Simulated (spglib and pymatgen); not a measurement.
Space group Fm-3m (No. 225); a = 5.595 Å, b = 5.595 Å, c = 5.595 Å, α = 90.00°, β = 90.00°, γ = 90.00°

```
atom  site  symmetry       x       y       z
----  ----  --------  ------  ------  ------
Lu      4a      m-3m  0.0000  0.0000  0.0000
Se      4b      m-3m  0.5000  0.5000  0.5000
```

Problem. Do the factor-group analysis of the Γ-point phonons.

Solution. Point group m-3m, 2 atoms in the primitive cell, 6 modes. Γ = 2T1u. Acoustic: T1u. IR active: T1u. Raman active: none. Silent: none. (Labels as in phonopy's character tables, standard setting.)

Problem. Can this crystal be polar, piezoelectric or chiral, and how many independent tensor components has it?

Solution. 
- Point group: m-3m
- Centre of inversion: yes
- Chiral (Sohncke) group: no
- Spontaneous polarisation: forbidden
- Dielectric tensor: 1 independent; non-zero ε11, ε22, ε33
- Piezoelectric tensor: all zero
- Elastic tensor: 3 independent; non-zero C11, C12, C13, C22, C23, C33, C44, C55, C66

(Cartesian frame: a along x, b in the xy plane; Voigt indices.)

Structure: Materials Project mp-414, relaxed with DFT. (spglib and pymatgen; tolerance 0.01 Å.)
